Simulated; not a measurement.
We look at the energy of one form of YTaN3 over another. The value is E(A) − E(B), in meV per atom.

A: YTaN3 (cubic perovskite, Pm-3m), 5 atoms in the cell; this is a structure built by hand that this text hasn't matched to a measured one; metallic (partly filled levels) with PBE, k-point mesh 8×8×8 on the run's own vectors.
```xyz
5
Lattice="4.0506 0.0000 0.0000 0.0000 4.0506 0.0000 0.0000 0.0000 4.0506" Properties=species:S:1:pos:R:3 pbc="T T T"
Y      0.0000     0.0000     0.0000
Ta     2.0253     2.0253     2.0253
N      2.0253     2.0253     0.0000
N      2.0253     0.0000     2.0253
N      0.0000     2.0253     2.0253
```

B: YTaN3 (R3c), 10 atoms in the cell; this is a structure built by hand that this text hasn't matched to a measured one; metallic (partly filled levels) with PBE, k-point mesh 8×8×8 on the run's own vectors.
```
TaYN3
1.0
    2.81663     1.62618     4.73195
   -2.81663     1.62618     4.73195
    0.00000    -3.25236     4.73195
Y Ta N
2 2 6
Direct
  0.47888   0.47888   0.47888
  0.97888   0.97888   0.97888
  0.20771   0.20771   0.20771
  0.70771   0.70771   0.70771
  0.03927   0.43396   0.85849
  0.43396   0.85849   0.03927
  0.85849   0.03927   0.43396
  0.93396   0.53927   0.35849
  0.35849   0.93396   0.53927
  0.53927   0.35849   0.93396
```

Computed with an electronic-structure code (plane waves, PAW), the program's default PAW set, cutoff 500 eV. The structures are at rest with PBE; other levels are single points on them. Neutral cells; Fermi-Dirac smearing of at most 0.05 eV in the solids, energies taken to zero width. The lattices are those relaxed with PBE, so at other levels the solids can be strained. A dispersion term (D3(BJ), or D4 for r2SCAN) was computed beside these levels and is taken off wherever the name lacks it. The PAW files were made for PBE and serve at the other functionals too. Space groups of crystals are read within 0.01 Å. Nuclei at rest; no vibrational terms. The structures are the rest points that the relaxations reached, not proven lowest. Spin-orbit coupling is left out. No phonons were computed, so the higher form may be unstable once its symmetry is let go.

Task: What value does r2SCAN give?

Result: 165 meV/atom for A less B, so YTaN3 (R3c) (B) lies lower.

The program is a code for electronic structure.
